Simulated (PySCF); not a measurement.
Gas-phase reaction: Al2F6 + 2 C2H5F → 2 Al(CH3)F2 + 2 CH2F2

Computed with PySCF and rigid-rotor harmonic-oscillator thermochemistry at 1 bar. † marks an energy on the PBE0/def2-TZVP geometry and frequencies; other levels use their own. MP2 freezes the core. 6-31G* has spherical d functions here. All species are closed-shell singlets. B3LYP is the form with VWN-RPA correlation. Al(CH3)F2: computed as isolated molecules; such fragments, hydroxides, amides, oligomers or adducts are transient or little studied in the gas. MP2 isn't extrapolated to the basis-set limit.

```json
[
 {"level": "B3LYP/6-31G*", "ΔH°(298 K), kJ": "(withheld)"},
 {"level": "B3LYP/def2-TZVP†", "ΔH°(298 K), kJ": "527"},
 {"level": "MP2/def2-TZVPP†", "ΔH°(298 K), kJ": "574"},
 {"level": "PBE0/def2-QZVP†", "ΔH°(298 K), kJ": "(withheld)"},
 {"level": "PBE0/def2-TZVP", "ΔH°(298 K), kJ": "527"},
 {"level": "ωB97M-V/def2-TZVP†", "ΔH°(298 K), kJ": "546"},
 {"level": "ωB97X-V/def2-TZVP†", "ΔH°(298 K), kJ": "(withheld)"}
]
```

Problem. Complete the blanks.

Solution. 
- B3LYP/6-31G*, ΔH°(298 K), kJ: 581
- PBE0/def2-QZVP†, ΔH°(298 K), kJ: 534
- ωB97X-V/def2-TZVP†, ΔH°(298 K), kJ: 545
